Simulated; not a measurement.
# Mg on Ag(111): change of the work function, part 4 of 5

Wanted: Δφ(θ) for Mg/Ag(111), starting from the fcc site.

Plane-wave DFT, PBE, built-in PAW.

So far, work function, upper face (eV): step 2 (the clean slab) 4.47; step 3 (37 atoms, coverage 0.111 ML, cell 3x3) 3.59; step 4 (17 atoms, coverage 0.25 ML, cell 2x2) 3.16; step 5 (18 atoms, coverage 0.5 ML, cell 2x2) 3.66.

### 6. Adsorbate added, k-mesh 12×12×1, coverage 1 ML

System of this step: Mg/Ag(111). The cell holds 5 atoms: 4 Ag and 1 Mg. Cell: a = 2.892 Å, b = 2.892 Å, c = 27.657 Å, α = 90.0°, β = 90.0°, γ = 60.0°. Vacuum lies along c.

Another coverage, to see how the dipoles act on each other as their distance changes.

File input.yaml:

```yaml
crystal:
  lattice:
    - [2.8920667351, 0.0, 0.0]
    - [1.4460333675, 2.504603262, 0.0]
    - [0.0, 0.0, 27.6572365163]
  atoms:
    - { symbol: Ag, position: [0.0, 0.0, 0.3254121212] }
    - { symbol: Ag, position: [0.3333333333, 0.3333333333, 0.4107916782] }
    - { symbol: Ag, position: [0.6666666667, 0.6666666667, 0.497158963] }
    - { symbol: Ag, position: [0.0, 0.0, 0.584340422] }
    - { symbol: Mg, position: [0.3333333333, 0.3333333333, 0.6745878788] }
kpoints:
  mp_grid: { grid: [12, 12, 1] }
hamiltonian:
  xc: pbe
scf:
  occupations: { method: fermi_dirac, width: 0.1 }
  convergence: { dr2_threshold: 1.0e-08 }
efield:
  axis: 3
  dipole_correction: true
  ramp_position: 0.97
  ramp_width: 0.06
relax:
  f_tol: 0.02
  max_steps: 60
  constraints: [{ sites: [0, 1] }]
output:
  bader: true
  write_potential: true
  write_density: true
  volumetric_format: npy
```

Started as:

```sh
$ dft run input.yaml --threads 4 --pin off --max-ram 12288MiB --backend cpu --events-out ev --progress --plain --runs-dir out
```

Numbers of over 12 decimals in the logs are rounded to 6 here.

Log:

```text
[...]
Crystal: 5 atoms, lattice volume = 200.335 Å³
Basis set: ecut = 420 eV, 3897 PW (Γ), exchange–correlation on 40×40×384 points (8 copies of the dense FFT grid, shifted against one another)
Bands: 52, of which v1, the nominal top of the filled ones, is band 43 counted from 1 (42 counted from 0)
Symmetry: 6 space group operations
[...]
4     Mg      0.8944     0.0071     0.4367
  maxima off the nuclei: 1, with 0.4970 electrons
  on the straight line to a nucleus their density falls by 7.6e-3 of itself; PAW files or a low cutoff
  can make one that falls by little (a run on other files and one at a higher cutoff tell): if they did, read the shared
  charge, to which what the maxima have on the atom's side is counted
  estimated error of the sums over rays = 2.7e-4 e
[key lines of the parts left out:]
SCF converged after 8 iterations
Free energy (F): -32285.394953 eV
Fermi energy:    4.313015 eV
Dipole field:    D = 0.017027 V/Å  (p = 0.018851 e·Å, saw-weighted, corrected)
Work function:   Φ+ = 3.9238 eV   Φ− = 4.3947 eV
```

It took 19 s on 4 threads of Arm Neoverse V1, shared host; peak memory 0.56 GiB.

Relaxation path:

| step | energy less that of the first step (eV) | largest force component (eV/Å) |
| --- | --- | --- |
| 1 | 0.0000 | 0.1213 |
| 2 | -0.0018 | 0.0577 |
| 3 | -0.0023 | 0.0041 |

Forces are held to the 6 operations that the run works with; a distortion that breaks them can't arise in this run.

The atoms that moved most (Å):

| atom | dx | dy | dz | length |
| --- | --- | --- | --- | --- |
| Ag4 | 0.000 | 0.000 | 0.030 | 0.030 |
| Mg5 | 0.000 | 0.000 | -0.015 | 0.015 |
| Ag3 | 0.000 | 0.000 | 0.010 | 0.010 |

Running mean over 2.361 Å of the planar mean; the ramp of the sawtooth is left out. Electron's electrostatic potential energy less the Fermi level against z:

| z (Å) | electron's electrostatic potential energy less the Fermi level (eV) |
| --- | --- |
| 3.5 | 4.40 |
| 4.0 | 4.39 |
| 4.5 | 4.39 |
| 5.0 | 4.39 |
| 5.5 | 4.37 |
| 6.0 | 4.32 |
| 6.5 | 4.14 |
| 7.0 | 3.43 |
| 7.5 | 1.17 |
| 8.0 | -2.27 |
| 8.5 | -4.96 |
| 9.0 | -5.85 |
| 9.5 | -6.00 |
| 10.0 | -6.03 |
| 10.5 | -6.04 |
| 11.0 | -6.05 |
| 11.5 | -6.02 |
| 12.0 | -5.88 |
| 12.5 | -5.77 |
| 13.0 | -5.82 |
| 13.5 | -5.94 |
| 14.0 | -5.93 |
| 14.5 | -5.72 |
| 15.0 | -5.63 |
| 15.5 | -5.83 |
| 16.0 | -6.12 |
| 16.5 | -6.16 |
| 17.0 | -5.66 |
| 17.5 | -5.74 |
| 18.0 | -6.07 |
| 18.5 | -6.15 |
| 19.0 | -5.79 |
| 19.5 | -3.93 |
| 20.0 | -0.243 |
| 20.5 | 2.37 |
| 21.0 | 3.37 |
| 21.5 | 3.74 |
| 22.0 | 3.87 |
| 22.5 | 3.91 |
| 23.0 | 3.92 |
| 23.5 | 3.92 |
| 24.0 | 3.92 |

The relaxation took 3 steps and lowered the energy by 0.0023 eV; the largest force on the free atoms ends at 0.0041 eV/Å.

The covered face has 3.92 eV, -0.55 eV against the clean one; the bare back face has moved by -0.05 eV, a measure of how thin the slab is.

### 7. Work function against coverage

This step: plane-wave DFT, PBE, built-in PAW; work function against coverage.

The runs are now put side by side.

This step gave:

```yaml
work_function_of_the_clean_face: 4.469 eV
largest_change_of_the_work_function: -1.306 eV
```

The work function of the covered face by coverage:

| coverage (adsorbates/nm²) | work function of the covered face (eV) |
| --- | --- |
| 0.00 | 4.47 |
| 1.53 | 3.59 |
| 3.45 | 3.16 |
| 6.90 | 3.66 |
| 13.81 | 3.92 |

The dipole per adsorbate comes from the change of the cell's dipole. Coverage, by row:

| coverage (1/nm²) | coverage (ML) | work function (eV) | change (eV) | dipole per adsorbate, positive end outwards (debye) | mean height of the added atoms over the highest substrate atom (Å) |
| --- | --- | --- | --- | --- | --- |
| 1.534 | 0.1111 | 3.594 | -0.8759 | 1.545 | 2.117 |
| 3.451 | 0.25 | 3.163 | -1.306 | 1.02 | 2.039 |
| 6.903 | 0.5 | 3.662 | -0.8074 | 0.329 | 2.187 |
| 13.81 | 1 | 3.924 | -0.5457 | 0.094 | 2.451 |

### 8. The slab at 0.25 ML, atoms frozen

This step: plane-wave DFT, PBE, built-in PAW.

System of this step: Mg/Ag(111). The cell holds 17 atoms: 16 Ag and 1 Mg. Cell: a = 5.784 Å, b = 5.784 Å, c = 27.657 Å, α = 90.0°, β = 90.0°, γ = 60.0°. Vacuum lies along c.

To see where the charge goes, the covered slab, the bare substrate and the adsorbate layer are each run at the same frozen positions and on the same grid.

File input.yaml:

```yaml
crystal:
  lattice:
    - [5.7841334702, 1.0e-10, 0.0]
    - [2.892066735, 5.0092065241, 0.0]
    - [0.0, 0.0, 27.6572365163]
  atoms:
    - { symbol: Ag, position: [0.0, 0.0, 0.3254121212] }
    - { symbol: Ag, position: [0.1666666667, 0.1666666667, 0.4107916782] }
    - { symbol: Ag, position: [0.3336573496, 0.3336573496, 0.4973542682] }
    - { symbol: Ag, position: [-0.0017833917, -0.0017833917, 0.5840435995] }
    - { symbol: Ag, position: [0.0, 0.5, 0.3254121212] }
    - { symbol: Ag, position: [0.1666666667, 0.6666666667, 0.4107916782] }
    - { symbol: Ag, position: [0.3336573496, 0.8326853008, 0.4973542682] }
    - { symbol: Ag, position: [-0.0017833917, 0.5035667835, 0.5840435995] }
    - { symbol: Ag, position: [0.5, 0.0, 0.3254121212] }
    - { symbol: Ag, position: [0.6666666667, 0.1666666667, 0.4107916782] }
    - { symbol: Ag, position: [0.8326853008, 0.3336573496, 0.4973542682] }
    - { symbol: Ag, position: [0.5035667835, -0.0017833917, 0.5840435995] }
    - { symbol: Ag, position: [0.5, 0.5, 0.3254121212] }
    - { symbol: Ag, position: [0.6666666667, 0.6666666667, 0.4107916782] }
    - { symbol: Ag, position: [0.8333333333, 0.8333333333, 0.4968869516] }
    - { symbol: Ag, position: [0.5, 0.5, 0.5881022207] }
    - { symbol: Mg, position: [0.1666666667, 0.1666666667, 0.6618339903] }
kpoints:
  mp_grid: { grid: [6, 6, 1] }
hamiltonian:
  xc: pbe
scf:
  occupations: { method: fermi_dirac, width: 0.1 }
  convergence: { dr2_threshold: 1.0e-08 }
efield:
  axis: 3
  dipole_correction: true
  ramp_position: 0.97
  ramp_width: 0.06
output:
  write_potential: true
  write_density: true
  volumetric_format: npy
```

Log:

```text
[...]
Crystal: 17 atoms, lattice volume = 801.339 Å³
Basis set: ecut = 420 eV, 15669 PW (Γ)
Bands: 189, of which v1, the nominal top of the filled ones, is band 157 counted from 1 (156 counted from 0)
Symmetry: 6 space group operations
[...]
k-points: 7 of 36 (time reversal used)
[...]
SCF iter   1: F=—  HF=-123369.682527 eV  |F-HF|=—  |Δ(HF+E_count)|=         —  Δρ=1.86e-3  dr2=9.49e-1  ethr=1.77e-3  p=0.273 e·Å  D=6.16e-2 V/Å  ΔV_dip=-1.70 eV  dr2_dipole=6.07e-1  V_vac-E_F(+/−)=2.78/4.48 eV  ⟨swp⟩=6.4  Hψ=5165  notcnv=0  defer=88
[...]
SCF iter   9: F=-123369.662594 eV  HF=-123369.662594 eV  |F-HF|=1.99e-9  |Δ(HF+E_count)|=   1.60e-8  Δρ=7.63e-7  dr2=5.34e-9  ethr=3.18e-12  p=0.209 e·Å  D=4.72e-2 V/Å  ΔV_dip=-1.31 eV  dr2_dipole=2.19e-13  V_vac-E_F(+/−)=3.16/4.47 eV  ⟨swp⟩=14.6  Hψ=5325  notcnv=0
SCF 1 converged in 9 iterations: F = -123369.662594 eV  dr2 = 5.34e-9
[...]
SCF converged after 9 iterations
Free energy (F): -123369.662594 eV
[...]
Internal energy: -123369.450504 eV  (E = F + TS)
E sigma→0 (E₀):  -123369.556549 eV
Entropy (-TS):   -0.212090 eV (-12.476 meV/atom)
Fermi energy:    3.730523 eV
Dipole field:    D = 0.047207 V/Å  (p = 0.209053 e·Å, saw-weighted, corrected)
Work function:   Φ+ = 3.1632 eV   Φ− = 4.4688 eV
[...]
--- Band table (eV; the first three rows and the last of 7) ---
  k-point 0: bands = [... 153 lower, 3.7347, 3.7738, 3.7738, 4.3792, 4.5034, 4.5034, 4.5374, 4.9632, ... 28 higher]
  k-point 1: bands = [... 153 lower, 2.9978, 3.5473, 3.5867, 3.6298, 4.1238, 4.1824, 4.3167, 4.7212, ... 28 higher]
  k-point 2: bands = [... 153 lower, 2.5405, 3.0343, 3.4132, 3.4248, 3.9958, 4.0010, 4.1790, 4.9216, ... 28 higher]
  k-point 6: bands = [... 153 lower, 1.1772, 2.1743, 2.5492, 2.5917, 3.6712, 4.4482, 4.5654, 5.1431, ... 28 higher]
```

Run time: 41 s. Hardware: 4 threads; peak memory 3.2 GiB; 2.7 min of CPU time.

This step gave:

```
energy at zero smearing        : -123369.5565 eV
work function, upper face      : 3.163 eV
work function, lower face      : 4.469 eV
dipole along the normal        : 0.2091 e·Å
step between the vacuum levels : -1.306 eV
```

The work function of the upper face is 3.16 eV.

### 9. The substrate of the 0.25 ML cell alone

System of this step: Mg/Ag(111), substrate alone, atoms held. The cell holds 16 atoms: 16 Ag. Cell: a = 5.784 Å, b = 5.784 Å, c = 27.657 Å, α = 90.0°, β = 90.0°, γ = 60.0°. Vacuum lies along c.

The second part, atoms unmoved.

Changes to input.yaml since step 8:

```diff
@@ -22,3 +22,2 @@
     - { symbol: Ag, position: [0.5, 0.5, 0.5881022207] }
-    - { symbol: Mg, position: [0.1666666667, 0.1666666667, 0.6618339903] }
 kpoints:
```

Log:

```text
[...]
Crystal: 16 atoms, lattice volume = 801.339 Å³
Basis set: ecut = 420 eV, 15669 PW (Γ)
Bands: 183, of which v1, the nominal top of the filled ones, is band 152 counted from 1 (151 counted from 0)
Symmetry: 6 space group operations
[...]
k-points: 7 of 36 (time reversal used)
[...]
SCF iter   1: F=—  HF=-121446.144566 eV  |F-HF|=—  |Δ(HF+E_count)|=         —  Δρ=1.31e-3  dr2=8.00e-2  ethr=1.77e-3  p=-0.001 e·Å  D=-1.93e-4 V/Å  ΔV_dip=0.01 eV  dr2_dipole=1.70e-3  V_vac-E_F(+/−)=4.38/4.38 eV  ⟨swp⟩=6.4  Hψ=5033  notcnv=0  defer=75
[...]
SCF iter   8: F=-121446.158835 eV  HF=-121446.158835 eV  |F-HF|=8.29e-10  |Δ(HF+E_count)|=   3.11e-9  Δρ=6.94e-7  dr2=3.18e-9  ethr=3.29e-12  p=-0.004 e·Å  D=-9.40e-4 V/Å  ΔV_dip=0.03 eV  dr2_dipole=1.41e-12  V_vac-E_F(+/−)=4.47/4.45 eV  ⟨swp⟩=13.7  Hψ=6310  notcnv=0
SCF 1 converged in 8 iterations: F = -121446.158835 eV  dr2 = 3.18e-9
[...]
SCF converged after 8 iterations
Free energy (F): -121446.158835 eV
[...]
Internal energy: -121446.029742 eV  (E = F + TS)
E sigma→0 (E₀):  -121446.094288 eV
Entropy (-TS):   -0.129093 eV (-8.068 meV/atom)
Fermi energy:    3.007006 eV
Dipole field:    D = -0.000939 V/Å  (p = -0.004157 e·Å, saw-weighted, corrected)
Work function:   Φ+ = 4.4729 eV   Φ− = 4.4469 eV
[...]
--- Band table (eV; the first three rows and the last of 7) ---
  k-point 0: bands = [... 148 lower, 3.1213, 3.1237, 3.1237, 3.1812, 3.9001, 3.9001, 3.9014, 4.4011, ... 27 higher]
  k-point 1: bands = [... 148 lower, 2.2261, 2.4324, 2.9174, 2.9177, 3.5620, 3.6110, 3.6123, 3.8528, ... 27 higher]
  k-point 2: bands = [... 148 lower, 0.8242, 2.5528, 2.7350, 2.7380, 2.8727, 3.4682, 3.4800, 4.5350, ... 27 higher]
  k-point 6: bands = [... 148 lower, 0.5518, 0.5518, 2.0685, 2.0769, 2.1018, 4.2575, 4.2713, 4.2786, ... 27 higher]
```

Elapsed: 39 s, on 4 threads; peak memory 3.1 GiB; 2.5 min of CPU time.

Numbers from this step:

| Quantity | Value |
| --- | --- |
| energy at zero smearing | -121446.0943 eV |
| work function, upper face | 4.473 eV |
| work function, lower face | 4.447 eV |
| dipole along the normal | -0.004157 e·Å |
| step between the vacuum levels | 0.02598 eV |

The work function of the upper face is 4.47 eV.

### 10. The adsorbate layer of the 0.25 ML cell alone

System of this step: Mg/Ag(111), adsorbate layer alone, atoms held. The cell holds 1 atom: 1 Mg. Cell: a = 5.784 Å, b = 5.784 Å, c = 27.657 Å, α = 90.0°, β = 90.0°, γ = 60.0°. Vacuum lies along c.

The third part; a free layer of atoms may carry a moment, so spin is on.

input.yaml, the sections that differ from step 9:

```yaml
crystal:
  lattice:
    - [5.7841334702, 1.0e-10, 0.0]
    - [2.892066735, 5.0092065241, 0.0]
    - [0.0, 0.0, 27.6572365163]
  atoms:
    - { symbol: Mg, position: [0.1666666667, 0.1666666667, 0.6618339903], spin: 1.0 }
magnetization:
  spin_polarized: true
# kpoints, hamiltonian, scf, efield, output: as in step 9
```

Log:

```text
[...]
Crystal: 1 atoms, lattice volume = 801.339 Å³
Basis set: ecut = 420 eV, 15669 PW (Γ)
Bands: 10, of which v1, the nominal top of the filled ones, is band 5 counted from 1 (4 counted from 0)
Symmetry: 12 space group operations
k-points: 7 of 36
[...]
Starting moments: Σ|m| = 1 μB on 1 of 1 site
[...]
SCF iter   1: F=—  HF=-1921.958629 eV  |F-HF|=—  |Δ(HF+E_count)|=         —  Δρ=1.67e-2 (↑1.67e-2 ↓1.66e-2)  dr2=6.69e-4  dr2_m=2.04e0  M=0.000 μB ∫|m|=0.039 μB  β_m=0.30  ethr=7.11e-6  p=-0.000 e·Å  D=-9.23e-9 V/Å  ΔV_dip=0.00 eV  dr2_dipole=2.57e-12  V_vac-E_F(+/−)=3.26/3.26 eV  ⟨swp⟩=2.6  Hψ=1600  notcnv=0
[...]
spin=Collinear: Resta preconditioning applied to the charge; magnetization (m = ρ↑ − ρ↓) channel mixes plain (no charge-response kernel on spin).
SCF iter   2: F=—  HF=-1922.147777 eV  |F-HF|=—  |Δ(HF+E_count)|=   1.89e-1  Δρ=1.18e-2 (↑1.18e-2 ↓1.18e-2)  dr2=2.92e-4  dr2_m=1.02e0  M=0.000 μB ∫|m|=0.028 μB  β_m=0.30  ethr=6.69e-6  p=-0.000 e·Å  D=-2.91e-7 V/Å  ΔV_dip=0.00 eV  dr2_dipole=2.41e-15  V_vac-E_F(+/−)=3.28/3.28 eV  ⟨swp⟩=2.0  Hψ=210  notcnv=0  κ⁻¹=1.0e0(r=1)
[...]
SCF iter   6: F=—  HF=-1922.324880 eV  |F-HF|=—  |Δ(HF+E_count)|=   1.18e-2  Δρ=2.95e-3 (↑2.95e-3 ↓2.95e-3)  dr2=3.69e-9  dr2_m=6.40e-2  M=0.000 μB ∫|m|=0.008 μB  β_m=0.30  ethr=1.00e-10  p=-0.000 e·Å  D=-3.34e-7 V/Å  ΔV_dip=0.00 eV  dr2_dipole=2.55e-14  V_vac-E_F(+/−)=3.31/3.31 eV  ⟨swp⟩=7.1  Hψ=951  notcnv=0
[...]
spin-set hold released at iteration 6 (site moments contracting): the magnetisation degrees of freedom join the quasi-Newton model from the next iteration; the mixer history was flushed
SCF iter   7: F=—  HF=-1922.330808 eV  |F-HF|=—  |Δ(HF+E_count)|=   5.93e-3  Δρ=2.09e-3 (↑2.09e-3 ↓2.09e-3)  dr2=4.62e-9  dr2_m=3.21e-2  M=0.000 μB ∫|m|=0.006 μB  β_m=0.65  ethr=3.69e-11  p=-0.000 e·Å  D=-3.62e-7 V/Å  ΔV_dip=0.00 eV  dr2_dipole=1.59e-15  V_vac-E_F(+/−)=3.31/3.31 eV  ⟨swp⟩=7.8  Hψ=794  notcnv=0
density mixer auto → msr1: gapped (density of states about μ 0.07 of a free-electron gas's, 28 screened modes)
SCF iter   8: F=—  HF=-1922.336789 eV  |F-HF|=—  |Δ(HF+E_count)|=   5.98e-3  Δρ=1.20e-5 (↑1.20e-5 ↓1.20e-5)  dr2=3.66e-9  dr2_m=1.06e-6  M=-0.000 μB ∫|m|=0.000 μB  β_m=0.82  ethr=3.69e-11  p=-0.000 e·Å  D=-3.34e-7 V/Å  ΔV_dip=0.00 eV  dr2_dipole=3.04e-14  V_vac-E_F(+/−)=3.31/3.31 eV  ⟨swp⟩=10.9  Hψ=973  notcnv=0
[...]
SCF iter  11: F=-1922.336791 eV  HF=-1922.336791 eV  |F-HF|=3.93e-11  |Δ(HF+E_count)|=  3.95e-10  Δρ=2.70e-8 (↑2.70e-8 ↓2.62e-8)  dr2=6.47e-13  dr2_m=5.08e-12  M=-0.000 μB ∫|m|=0.000 μB  ethr=3.78e-12  p=-0.000 e·Å  D=-4.23e-7 V/Å  ΔV_dip=0.00 eV  dr2_dipole=4.92e-14  V_vac-E_F(+/−)=3.31/3.31 eV  ⟨swp⟩=1.0  Hψ=406  notcnv=0
SCF 1 converged in 11 iterations: F = -1922.336791 eV  dr2 = 6.47e-13
[...]
WARN: the starting moments were not kept: the SCF closed with an absolute magnetisation of 3.3e-6 μB, where they sum to 1 μB in size (1 site). That is at most 0.1 of that sum. Measured as dr2_m measures the in/out step, that magnetisation stands 5.4e-13 eV from none, at or under the dr2_threshold of 1.0e-8 eV: it is no larger than a step whose dr2_m would equal this threshold. The system may hold no moment; this SCF  [...]
[...]
SCF converged after 11 iterations
Magnetization: -0.0000 μB (5.0000 up, 5.0000 down)
Absolute magnetization: 0.0000 μB (∫|ρ↑−ρ↓|, with the PAW one-centre terms)
[...]
Per-site moments (μB) at R_I (Å): [(2.6497171259630975e-7, 2.385955)]
Free energy (F): -1922.336791 eV
[...]
Internal energy: -1922.336784 eV  (E = F + TS)
E sigma→0 (E₀):  -1922.336787 eV
Entropy (-TS):   -0.000008 eV (-0.008 meV/atom)
Fermi energy:    -3.004017 eV
Dipole field:    D = -0.000000 V/Å  (p = -0.000001 e·Å, saw-weighted, corrected)
Work function:   Φ+ = 3.3069 eV   Φ− = 3.3069 eV
[...]
--- Band table (eV; the first three rows and the last of 14) ---
[...]
```

It took 5.7 s on 4 threads; peak memory 0.85 GiB.

This step gave:

| Item | Value |
| --- | --- |
| dipole along the normal | -1.21e-6 e·Å |

At this spacing and smearing the free layer keeps no moment.

### 11. Where the charge went at 0.25 ML

This step: plane-wave DFT, PBE, built-in PAW; density difference on adsorption.

The densities of the parts are taken from that of the whole and averaged over planes; the first moment of what is left gives the step in the potential.

Numbers from this step:

```
largest charge moved                 : 0.005503 e/Å²
potential step from the moved charge : -1.332 eV
```

Planar mean, whole system less its parts. The electron density difference by z:

z (Å), electron density difference (e/Å³) and a bar from the least value:
```
        4    0.00000 ############
        5    0.00000 ############
        6    0.00001 ############
        7    0.00004 ############
        8    0.00000 ############
        9    0.00002 ############
       10    0.00010 ############
       11   -0.00007 ############
       12   -0.00006 ############
       13    0.00007 ############
       14    0.00013 ############
       15    0.00042 #############
       16   -0.00184 #######
       17    0.00664 ##############################
       18    0.00071 ##############
       19   -0.00429 
       20   -0.00091 #########
       21    0.00001 ############
       22    0.00003 ############
       23    0.00001 ############
       24    0.00000 ############
       25    0.00000 ############
```

Planar mean, whole system less its parts. Table of electrons moved below z by z:

| z (Å) | electrons moved below z (e/Å²) |
| --- | --- |
| 4 | 2.7e-7 |
| 5 | 1.7e-6 |
| 6 | 8.6e-6 |
| 7 | 3.2e-5 |
| 8 | 6.5e-5 |
| 9 | 1.1e-5 |
| 10 | 1.4e-4 |
| 11 | 5.6e-6 |
| 12 | -3.2e-4 |
| 13 | 1.6e-5 |
| 14 | -3.2e-5 |
| 15 | 9.4e-4 |
| 16 | -0.00107 |
| 17 | -6.2e-4 |
| 18 | 0.00550 |
| 19 | 0.00258 |
| 20 | 1.5e-4 |
| 21 | -4.8e-5 |
| 22 | -1.6e-5 |
| 23 | -3.4e-6 |
| 24 | -8.2e-7 |
| 25 | -3.8e-7 |

(Continued in part 5 of 5.)

[Logs are printed without paths, hosts, clocks, repeated set-up lines and the standing remarks that a program may print on its own settings, such as how far it seeks lower states.]

[Hosts, paths, dates, database ids (printed as entryN), source tags and the programs' standing remarks are cut or masked in the printed files.]

[Maps of the electrostatic potential energy from the program leave out the sawtooth potential of an applied field or a dipole correction, so their vacuum need not be flat; planar profiles and work functions include it.]
